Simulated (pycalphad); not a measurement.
Phase fractions of Cu-1.68Mg (at.%)

Source of the numbers: pycalphad with the COST 507 light-alloy database (1999); pressure 1 atm. The database dates from 1999; later assessments differ in places, in temperatures and in the compounds included. Phase fractions are per mole of atoms. Diffusion is slow at the low end, where real alloys seldom reach equilibrium.

```json
[
 {"T (°C)": "1077", "LIQUID": "1.000", "FCC_A1": "-", "LAVES_C15": "-"},
 {"T (°C)": "1027", "LIQUID": "0.297", "FCC_A1": "0.703", "LAVES_C15": "-"},
 {"T (°C)": "977", "LIQUID": "0.098", "FCC_A1": "0.902", "LAVES_C15": "-"},
 {"T (°C)": "927", "LIQUID": "-", "FCC_A1": "1.000", "LAVES_C15": "-"},
 {"T (°C)": "252", "LIQUID": "-", "FCC_A1": "0.999", "LAVES_C15": "0.001"},
 {"T (°C)": "202", "LIQUID": "-", "FCC_A1": "0.985", "LAVES_C15": "0.015"},
 {"T (°C)": "152", "LIQUID": "-", "FCC_A1": "0.973", "LAVES_C15": "0.027"},
 {"T (°C)": "102", "LIQUID": "-", "FCC_A1": "0.964", "LAVES_C15": "0.036"}
]
```

Database names, with the compositions (at.%) that they take in these runs: LAVES_C15: Cu 67 Mg 33. FCC_A1 is fcc.
